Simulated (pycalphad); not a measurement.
CALPHAD calculation (pycalphad, COST 507 light-alloy database (1999)), 1 atm. The data set is of 1999 and partly superseded. Diffusion is slow at the low end, where real alloys seldom reach equilibrium.

Task: How does the equilibrium phase assembly of Al-1.682Fe (wt.%) change on cooling from 1850 K to 500 K?

Result: 
```csv
T (K),phases above,phases below
927.6,liquid,fcc + liquid
927.1,fcc + liquid,AL13FE4 + fcc
```
Changes were sought between steps of 75 K, so a narrower field can be missed.

Database names, with the compositions (at.%) that they take in these runs: AL13FE4: Al 76 Fe 24.
